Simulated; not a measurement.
Job for CH3BrF2Si, SMILES C[Si](F)(F)Br, PBE/def2-SVPD. Geometry optimised at PBE0-D3(BJ)/def2-SVP.

Input for the program:
```yaml
crystal:
  periodic: [false, false, false]
  atoms:
    - {symbol: C, position_ang: [-1.58158580, -1.61144896, -0.00000000]}
    - {symbol: Si, position_ang: [0.06855376, -0.80247710, 0.00000000]}
    - {symbol: F, position_ang: [0.92778911, -1.24671161, 1.28719649]}
    - {symbol: F, position_ang: [0.92778910, -1.24671160, -1.28719650]}
    - {symbol: Br, position_ang: [-0.06855452, 1.39097066, 0.00000000]}
    - {symbol: H, position_ang: [-2.15253541, -1.31684526, 0.89261763]}
    - {symbol: H, position_ang: [-2.15253542, -1.31684526, -0.89261763]}
    - {symbol: H, position_ang: [-1.46596293, -2.70610042, -0.00000000]}
basis:
  gaussian:
    orbitals: def2-SVPD
hamiltonian:
  xc: {name: PBE}
```

Log of the run:

```
WARN dft: RAYON_NUM_THREADS=1 ignored (pool sized by the plan → 1); use --threads N
Functional definition: PBE
integrals: 0.10 GiB planned
1398 factors; their error is unknown
mean field: 0.59 GiB planned
mean field evaluation 1: about -84403.2682 eV, gradient 6.7e1 eV
mean field evaluation 2: about -84386.2779 eV, gradient 1.1e2 eV
mean field evaluation 4: about -84412.1061 eV, gradient 6.7e0 eV
mean field evaluation 8: about -84412.1523 eV, gradient 1.5e-1 eV
mean field evaluation 16: about -84412.1524 eV, gradient 3.7e-5 eV
mean field -84412.15240363 eV, -3102.0893842216 hartree, gradient 3.7e-5 eV, S^2 0.000000; 0 other end points of the search recorded, 0 dependent functions left out
reference -84412.15245727 eV, -3102.0893861928 hartree; 38, 38 occupied and 117, 117 virtual orbitals, 1398 factors
Total energy: -84412.15245727 eV, -3102.0893861928 hartree
```

Self-consistency was reached.
